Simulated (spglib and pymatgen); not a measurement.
Simulated powder pattern, Cu Kα1, λ = 1.54056 Å (kinematic, ideal powder, no thermal factors, no anomalous dispersion; the 14 strongest lines at most, above 1 %, up to 2θ = 90°):

| 2θ (°) | I/Imax (%) |
|---|---|
| 24.37 | 100 |
| 30.42 | 34 |
| 30.50 | 30 |
| 31.16 | 20 |
| 32.71 | 30 |
| 33.36 | 24 |
| 37.80 | 14 |
| 39.36 | 42 |
| 39.42 | 36 |
| 39.95 | 25 |
| 41.21 | 38 |
| 41.74 | 31 |
| 45.49 | 20 |
| 49.94 | 22 |

Q: To which candidate does the pattern belong?
(A) V3ReB4, Pmm2 (No. 25), a = 2.9830 Å, b = 3.0525 Å, c = 8.1022 Å, α = β = γ = 90.00°
(B) Er2ReB6, Pbam (No. 55), a = 9.1109 Å, b = 11.4717 Å, c = 3.6495 Å, α = β = γ = 90.00°
(C) Er2Re3Si5, P4/mnc (No. 128), a = b = 10.9246 Å, c = 5.4672 Å, α = β = γ = 90.00°
(D) ErAlB14, Imma (No. 74), a = 5.9114 Å, b = 10.4563 Å, c = 8.2297 Å, α = β = γ = 90.00°

A: B, Er2ReB6, Pbam (No. 55), a = 9.1109 Å, b = 11.4717 Å, c = 3.6495 Å, α = β = γ = 90.00°

Other candidates: V3ReB4, DFT-relaxed, Materials Project mp-1216475; Er2Re3Si5, DFT-relaxed, Materials Project mp-1204807; ErAlB14, DFT-relaxed, Materials Project mp-1198758.

Coordinates from mp-1201657 of the Materials Project (computed, not measured). (spglib and pymatgen; tolerance 0.01 Å.)
